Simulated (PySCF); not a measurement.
Excitations are Tamm–Dancoff values on a coarser integration grid. The basis has no diffuse functions, so Rydberg states are missing or too high.

Z-matrix (Å, degrees):
```
Si
H 1 1.4713
H 1 1.4713 2 114.65
Si 1 2.1217 2 121.55 3 -163.21
H 4 1.4713 1 121.55 2 180.00
H 4 1.4713 5 114.65 1 -163.21
```
Charge 0, multiplicity 1.

Problem. What total energy, T1 excitation (TDA), S1–T1 gap (TDA), LUMO and HOMO–LUMO gap does CAM-B3LYP-D3(BJ)/def2-TZVP (PySCF) give?

Solution. 
- total energy = -15819.07 eV
- T1 excitation (TDA) = 1.88 eV
- S1–T1 gap (TDA) = 2.45 eV
- LUMO = -0.80 eV
- HOMO–LUMO gap = 6.30 eV
